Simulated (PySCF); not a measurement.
Gas-phase reaction: 2 TiCl4.NH3 ⇌ 2 TiCl4 + N2 + 6 H

Energies from PySCF, thermal terms from the rigid-rotor harmonic-oscillator model, ideal gas at 1 bar. † marks an energy on the PBE0/def2-TZVP geometry and frequencies; other levels use their own. 6-31G* has spherical d functions here. Open shells (unrestricted): H (multiplicity 2); the rest are closed-shell singlets. Adducts (TiCl4.NH3) have no counterpoise correction, and HF, PBE, BLYP, B3LYP and PBE0 lack dispersion. TiCl4.NH3: computed as isolated molecules; such fragments, hydroxides, amides, oligomers or adducts are transient or little studied in the gas.

PBE0/def2-TZVP gives ΔH°(298 K) = 1485 kJ.

Task: What do ωB97M-V/def2-TZVP†, ωB97X-V/def2-TZVP†, HF/6-31G* give?

Result: ωB97M-V/def2-TZVP†: 1522 kJ; ωB97X-V/def2-TZVP†: 1511 kJ; HF/6-31G*: 1160 kJ. For scale, ΔH°(298 K) is 1485 kJ at this level, 1522 kJ at ωB97M-V/def2-TZVP†, and runs from 1136 to 2020 kJ over the 19 levels computed († marks an energy on the PBE0/def2-TZVP geometry).
